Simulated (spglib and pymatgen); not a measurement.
# K₄NaCl₅: one structure

Space group I4/mmm (No. 139); a = b = 4.444 Å, c = 31.128 Å, α = β = γ = 90.00°

```csv
atom,site,symmetry,x,y,z
K,4e,4mm,0.0000,0.0000,0.4027
K,4e,4mm,0.0000,0.0000,0.1982
Na,2a,4/mmm,0.0000,0.0000,0.0000
Cl,4e,4mm,0.0000,0.0000,0.0937
Cl,2b,4/mmm,0.0000,0.0000,0.5000
Cl,4e,4mm,0.0000,0.0000,0.3004
```

Question: Which lines does a powder of this crystal give with Fe Kα radiation (λ = 1.93735 Å)?

Answer: Simulated powder pattern, Fe Kα, λ = 1.93735 Å (kinematic, ideal powder, no thermal factors, no anomalous dispersion; the 30 strongest lines at most, above 1 %, up to 2θ = 90°):

```json
[
 {"2θ (°)": "28.83", "I/Imax (%)": "2.1", "hkl": "(008)"},
 {"2θ (°)": "35.91", "I/Imax (%)": "100", "hkl": "(110)"},
 {"2θ (°)": "36.26", "I/Imax (%)": "47", "hkl": "(0 0 10)"},
 {"2θ (°)": "41.57", "I/Imax (%)": "1.1", "hkl": "(109)"},
 {"2θ (°)": "46.68", "I/Imax (%)": "2.0", "hkl": "(118)"},
 {"2θ (°)": "51.69", "I/Imax (%)": "33", "hkl": "(200)"},
 {"2θ (°)": "51.95", "I/Imax (%)": "62", "hkl": "(1 1 10)"},
 {"2θ (°)": "64.77", "I/Imax (%)": "30", "hkl": "(2 0 10)"},
 {"2θ (°)": "76.12", "I/Imax (%)": "9.6", "hkl": "(220)"},
 {"2θ (°)": "76.98", "I/Imax (%)": "3.9", "hkl": "(0 0 20)"},
 {"2θ (°)": "79.49", "I/Imax (%)": "1.3", "hkl": "(1 1 18)"},
 {"2θ (°)": "87.14", "I/Imax (%)": "14", "hkl": "(310)"},
 {"2θ (°)": "87.35", "I/Imax (%)": "13", "hkl": "(2 2 10)"},
 {"2θ (°)": "87.98", "I/Imax (%)": "11", "hkl": "(1 1 20)"}
]
```

The structure is the DFT-relaxed one (GGA, GGA+U or r2SCAN) of Materials Project entry mp-1223813. By spglib and pymatgen, symprec 0.01 Å.
